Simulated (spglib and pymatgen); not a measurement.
# Yb₃SnO structure problem

```yaml
crystal:
  lattice:
    - [4.76847, 0.00000, 0.00000]
    - [0.00000, 4.76847, 0.00000]
    - [0.00000, 0.00000, 4.76847]
  atoms:
    - { symbol: Yb, position: [0.50000, 0.00000, 0.50000] }
    - { symbol: Yb, position: [0.00000, 0.50000, 0.50000] }
    - { symbol: Yb, position: [0.50000, 0.50000, 0.00000] }
    - { symbol: Sn, position: [0.00000, 0.00000, 0.00000] }
    - { symbol: O, position: [0.50000, 0.50000, 0.50000] }
```

Problem. Compute the reciprocal basis b1, b2, b3 (a_i·b_j = 2π δ_ij).

Solution. rows in 1/Å:
```
1.3177  0.0000  0.0000
0.0000  1.3177  0.0000
0.0000  0.0000  1.3177
```

Zone volume 2.288 Å⁻³.

Problem. Reduce the Γ-centred 5×5×5 Monkhorst–Pack mesh by symmetry and time reversal: how many points are left?

Solution. 10 of 125.

The structure is the DFT-relaxed one (GGA, GGA+U or r2SCAN) of Materials Project entry mp-11651. Worked out with spglib and pymatgen to 0.01 Å.
